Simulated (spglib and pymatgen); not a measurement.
```
CELL_PARAMETERS angstrom
      4.50879     0.00000     0.00000
      0.00000     4.50879     0.00000
      0.00000     0.00000     4.50879
ATOMIC_POSITIONS crystal
  Cs 0.00000 0.00000 0.00000
  Yb 0.50000 0.50000 0.50000
  F  0.00000 0.50000 0.50000
  F  0.50000 0.00000 0.50000
  F  0.50000 0.50000 0.00000
```

### Question
Convert this structure to an XYZ file.

### Answer

```xyz
5
Lattice="4.5088 0.0000 0.0000 0.0000 4.5088 0.0000 0.0000 0.0000 4.5088" Properties=species:S:1:pos:R:3 pbc="T T T"
Cs     0.0000     0.0000     0.0000
Yb     2.2544     2.2544     2.2544
F      0.0000     2.2544     2.2544
F      2.2544     0.0000     2.2544
F      2.2544     2.2544     0.0000
```

Coordinates from mp-8398 of the Materials Project (computed, not measured). Analysis: spglib and pymatgen, 0.01 Å.
